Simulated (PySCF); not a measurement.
Gas-phase reaction: 3 F + 3 Si2H5 = 3 SiH3F + c-Si3H6

Computed with PySCF and rigid-rotor harmonic-oscillator thermochemistry at 1 bar. † marks an energy on the PBE0/def2-TZVP geometry and frequencies. CCSD(T) freezes the core. Open shells (unrestricted): F (multiplicity 2), Si2H5 (multiplicity 2); the rest are closed-shell singlets. Spin-orbit splitting is ignored; it lowers the true energy and changes the entropy of F. B3LYP is the form with VWN-RPA correlation. Si2H5, c-Si3H6: computed as isolated molecules; such fragments, hydroxides, amides, oligomers or adducts are transient or little studied in the gas. CCSD(T) isn't extrapolated to the basis-set limit.

CCSD(T)/def2-SVP† gives ΔH°(298 K) = -1553 kJ.

Question: What do M06-2X/def2-TZVP†, B3LYP/def2-TZVP†, HF/def2-TZVP† give?

Answer: M06-2X/def2-TZVP†: -1715 kJ; B3LYP/def2-TZVP†: -1672 kJ; HF/def2-TZVP†: -1239 kJ. For scale, ΔH°(298 K) is -1553 kJ at this level, -1722 kJ at ωB97M-V/def2-TZVP†, and runs from -1948 to -1184 kJ over the 20 levels computed.
